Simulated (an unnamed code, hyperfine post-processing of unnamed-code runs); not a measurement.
# Hyperfine shifts in Li2CrP2O7 from spin-polarised DFT, part 2 of 2

Wanted: contact shifts and dipolar anisotropies of 7Li, 31P and 17O in paramagnetic Li2CrP2O7 at 330 K.

DFT, PBEsol+U, plane-wave PAW, default files, collinear spin, scalar-relativistic.

So far. Step 2 (Saturated spin state): Spin density in the ac plane of the conventional cell at fractional y = 0.130, with atoms of P and O and Li within 0.2 Å of it.

### 3. One ion reversed at a time

Above the ordering point the moments are not free: their couplings set the Weiss constant, which scales every shift. Reversing one ion measures these couplings, and shows at once how much of each shift that ion sends.

Contents of input.yaml:

```yaml
crystal:
  lattice:
    - [7.6685914336, -2.46583514, 0.0]
    - [7.6685914336, 2.46583514, 0.0]
    - [-3.7048808975, 0.0, 7.9399920754]
  atoms:
    - { symbol: Cr, position: [0.5, 0.5, 0.5], spin: -3.0 }
    - { symbol: Cr, position: [0.5, 0.5, 0.0], spin: 3.0 }
    - { symbol: P, position: [0.7673610112, 0.0264368771, 0.1855870327] }
    - { symbol: P, position: [0.2326389888, 0.9735631229, 0.8144129673] }
    - { symbol: P, position: [0.0264368771, 0.7673610112, 0.6855870327] }
    - { symbol: P, position: [0.9735631229, 0.2326389888, 0.3144129673] }
    - { symbol: O, position: [0.7580198073, 0.4458068358, 0.440500923] }
    - { symbol: O, position: [0.6310299882, 0.1576956013, 0.3419101679] }
    - { symbol: O, position: [0.2419801927, 0.5541931642, 0.559499077] }
    - { symbol: O, position: [0.1576956013, 0.6310299882, 0.8419101679] }
    - { symbol: O, position: [0.0290809341, 0.9709190659, 0.25] }
    - { symbol: O, position: [0.7369017527, 0.9050330566, 0.6112349916] }
    - { symbol: O, position: [0.8423043987, 0.3689700118, 0.1580898321] }
    - { symbol: O, position: [0.5541931642, 0.2419801927, 0.059499077] }
    - { symbol: O, position: [0.3689700118, 0.8423043987, 0.6580898321] }
    - { symbol: O, position: [0.9709190659, 0.0290809341, 0.75] }
    - { symbol: O, position: [0.2630982473, 0.0949669434, 0.3887650084] }
    - { symbol: O, position: [0.0949669434, 0.2630982473, 0.8887650084] }
    - { symbol: O, position: [0.9050330566, 0.7369017527, 0.1112349916] }
    - { symbol: O, position: [0.4458068358, 0.7580198073, 0.940500923] }
    - { symbol: Li, position: [0.8324520613, 0.5472601696, 0.0520503445] }
    - { symbol: Li, position: [0.1675479387, 0.4527398304, 0.9479496555] }
    - { symbol: Li, position: [0.4527398304, 0.1675479387, 0.4479496555] }
    - { symbol: Li, position: [0.5472601696, 0.8324520613, 0.5520503445] }
magnetization:
  spin_polarized: true
kpoints:
  mp_grid: { grid: [5, 5, 3] }
scf:
  lower_state_search: "off"
  occupations: { method: fermi_dirac, width: 0.02 }
hamiltonian:
  xc: pbesol
  hubbard: [{ species: Cr, l: d, u_eff: 3.7 }]
output:
  efg:
    contact_densities: true
    quadrupole_moments_barn: { Cr: -0.15, O: -0.02558, Li: -0.0401 }
  forces: false
```

The run is started by

```bash
$ dft run input.yaml --threads 8 --pin off --max-ram 16384MiB --backend cpu --events-out ev --progress --plain --runs-dir out
```

Log:

```text
[a pick of lines, long numbers rounded; other set-up, energy and force rows are left out]
[...]
atom   1  Cr V_zz =    +1.682306   η = 0.2972   by run symmetry: allowed   C_q = -6.1017 MHz
[...]
atom   2  Cr V_zz =    +1.682305   η = 0.2972   by run symmetry: allowed   C_q = -6.1017 MHz
[...]
atom   3  P  V_zz =    +5.629087   η = 0.4855   by run symmetry: allowed
[...]
atom   4  P  V_zz =    +5.629087   η = 0.4855   by run symmetry: allowed
[...]
atom   5  P  V_zz =    +5.629087   η = 0.4855   by run symmetry: allowed
[...]
atom   6  P  V_zz =    +5.629087   η = 0.4855   by run symmetry: allowed
[...]
atom   7  O  V_zz =    +9.283438   η = 0.3905   by run symmetry: allowed   C_q = -5.7420 MHz
[...]
atom   8  O  V_zz =    +8.770722   η = 0.4676   by run symmetry: allowed   C_q = -5.4249 MHz
[...]
atom   9  O  V_zz =    +9.283438   η = 0.3905   by run symmetry: allowed   C_q = -5.7420 MHz
[...]
atom  14  O  V_zz =    +9.283438   η = 0.3905   by run symmetry: allowed   C_q = -5.7420 MHz
[...]
atom  15  O  V_zz =    +8.770722   η = 0.4676   by run symmetry: allowed   C_q = -5.4249 MHz
[...]
atom  16  O  V_zz =   +11.680718   η = 0.6625   by run symmetry: allowed   C_q = -7.2248 MHz
[...]
atom  17  O  V_zz =    +8.304886   η = 0.1945   by run symmetry: allowed   C_q = -5.1368 MHz
[...]
atom  18  O  V_zz =    +8.304886   η = 0.1945   by run symmetry: allowed   C_q = -5.1368 MHz
[...]
atom  19  O  V_zz =    +8.304886   η = 0.1945   by run symmetry: allowed   C_q = -5.1368 MHz
[...]
atom  20  O  V_zz =    +9.283438   η = 0.3905   by run symmetry: allowed   C_q = -5.7420 MHz
[...]
atom  21  Li V_zz =    +0.069914   η = 0.9759   by run symmetry: allowed   C_q = -0.0678 MHz
[...]
atom  22  Li V_zz =    +0.069914   η = 0.9759   by run symmetry: allowed   C_q = -0.0678 MHz
[...]
atom  23  Li V_zz =    +0.069914   η = 0.9759   by run symmetry: allowed   C_q = -0.0678 MHz
[...]
atom  24  Li V_zz =    +0.069914   η = 0.9759   by run symmetry: allowed   C_q = -0.0678 MHz
[...]
Occupation matrices written to <dir>
```

The job ended after 27 s (8 threads of Intel Xeon at 2.60GHz (Ice Lake), shared host; peak memory 3.1 GiB; 3.3 min of CPU time).

The parallel state has -18337.5598 eV at zero smearing. Each flip reverses one ion with all its periodic images. It gives an energy and, by half the change of the contact field, the share of that set of ions in each shift at 330 K (ppm; atoms of one site can get unlike shares):

```tsv
atom reversed	energy (eV)	change (meV)	Li	P	O(1)	O(2)	O(3)	O(4)
Cr1	-18337.5626	-2.8	-7.5 / 88	2990 / 3680	-7750 / 418	-6080 / 274	3160	-14 / 194
```

In mean-field theory Θ = ΔE (S + 1) / (6 S k_B): Θ = -8 K. Couplings between an ion and its own images are missing, and in this cell images lie no farther than 1.2 times the shortest distance between magnetic ions, so couplings that may matter are lost and this Θ is not relied on. Θ = 0 is used for the shifts.

### 4. The ladder of functionals

Spin transfer to the ligands hangs on how far the functional delocalises the open shell, so other levels show how much the fields depend on it.

Contact fields (T) with all moments parallel; times on 8 threads of Intel Xeon at 2.60GHz (Ice Lake), shared host.

```tsv
level	moment (μB)	time	Li	P	O(1)	O(2)	O(3)	O(4)
PBEsol +U Cr 3.7 eV	8.00	24 s	0.0198	1.64	-1.80	-1.43	1.55	0.0441
PBEsol +U Cr 4.5 eV	8.00	15 s	0.0185	1.56	-1.91	-1.53	1.44	0.0335
PBEsol	8.00	15 s	0.0300	2.14	-1.08	-0.761	2.27	0.126
```

### 5. From fields to shifts

The shift is δ = B · g μB (S + 1) / (3 k_B (T − Θ)) with g = 2; at 330 K and Θ = 0 K one tesla gives 4071 ppm. The anisotropy is a sum over point dipoles on the Cr ions, scaled alike; on atoms bound to Cr, spin in their own p shell adds an anisotropy that this leaves out.

```tsv
site	nucleus	δ_iso (ppm)	reduced anisotropy (ppm)	asymmetry
Li	7Li	81	1360	0.09
P	31P	6670	-685	0.26
O(1)	17O	-7340	3400	0.16
O(2)	17O	-5800	3440	0.06
O(3)	17O	6310	-1630	0.29
O(4)	17O	180	410	0.02
```

The reduced anisotropy is δ_zz − δ_iso, with zz the principal value farthest from δ_iso. The Weiss constant adds its own doubt: exchange couplings from semilocal functionals with a U can miss even their sign, and a Θ lower by 100 K would lower every shift by 23 %.

7Li MAS at 4.7 T (77.8 MHz), 20 kHz, 330 K; contact and dipolar shift alone, no orbital or quadrupolar part; lines under 1.5 % of the strongest are left out. Lines of the NMR spectrum (strongest = 100):

```tsv
position (ppm)	label	intensity
-947.9	Li -4	5.3
-690.8	Li -3	30
-433.6	Li -2	100
-176.5	Li -1	87
80.7	Li centre	48
337.8	Li +1	12
595.0	Li +2	50
852.1	Li +3	34
1109.2	Li +4	27
1366.4	Li +5	11
1623.5	Li +6	3.7
```

31P MAS at 4.7 T (81.1 MHz), 20 kHz, 330 K; contact and dipolar shift alone, no orbital or quadrupolar part; lines under 1.5 % of the strongest are left out. Lines of the NMR spectrum (strongest = 100):

```tsv
position (ppm)	label	intensity
5683.0	P -4	1.9
5929.7	P -3	7.6
6176.4	P -2	34
6423.0	P -1	43
6669.7	P centre	100
6916.4	P +1	100
7163.0	P +2	17
7409.7	P +3	2.6
```

### 6. Summary of results

```json
{
  "spin of Cr": "2.00",
  "Weiss constant, mean field (rough, not used)": "-8 K",
  "7Li contact shift at 330 K, Θ = 0 K": "81 ppm",
  "31P contact shift at 330 K, Θ = 0 K": "6670 ppm",
  "17O contact shift at 330 K, Θ = 0 K": "-7340, -5800, 6310, 180 ppm"
}
```

**Reading.** At 330 K the Cr moments shift 7Li on Li by 81 ppm, 31P on P by 6670 ppm, 17O on O(1) by -7340 ppm, 17O on O(2) by -5800 ppm, 17O on O(3) by 6310 ppm and 17O on O(4) by 180 ppm, scaled with a pure Curie law. No measured Weiss constant is at hand, and the one from single flips is too rough to scale with, so the shifts are given for a pure Curie law; each 30 K of Θ would move them by about 9 %. The calculated Θ of -8 K would multiply them by 0.98. Over the levels shown that keep the moment, the field at Li runs from 0.0185 T (PBEsol +U Cr 4.5 eV) to 0.0300 T (PBEsol). 1 further run of this session (trial settings, or flips that did not finish) is not shown. All this holds only well above the ordering temperature and the strongest exchange, neither of which is computed. The orbital (chemical) shift and the pseudocontact shift from g anisotropy are not included. For anions bound to the magnetic ion the point-dipole anisotropy lacks the spin in their own p orbitals, and their lines are broad and relax fast. On O(4) total and valence fields differ by over a quarter of the total (by up to 0.70 times the total); that core part hangs on the functional and on the program's treatment of the cores, and where it exceeds the total neither size nor sign of the shift is settled. The dipole sum is for a spherical crystallite; bulk susceptibility, which broadens real lines, and quadrupolar couplings are left out.

[Logs are printed without paths, hosts, clocks, repeated set-up lines and the standing remarks that a program may print on its own settings, such as how far it seeks lower states.]

[Hosts, paths, dates, database ids (printed as entryN), source tags and the programs' standing remarks are cut or masked in the printed files.]
